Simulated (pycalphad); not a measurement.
All values are pycalphad results on the COST 507 light-alloy database (1999) (1 atm), not direct measurements. The data set is of 1999 and partly superseded. Kinetics are ignored, which matters at the lower temperatures.

Question: How does the equilibrium phase assembly of Y-50.48Cu (at.%) change on cooling from 2000 K to 500 K?

Answer: 
```tsv
T (K)	phases above	phases below
1219.9	liquid	CUY + liquid
1112.8	CUY + liquid	CU2Y_R + CUY
```
Changes were sought between steps of 25 K, so a narrower field can be missed.

Database names, with the compositions (at.%) that they take in these runs: CUY: Y 50 Cu 50; CU2Y_R: Cu 67 Y 33.
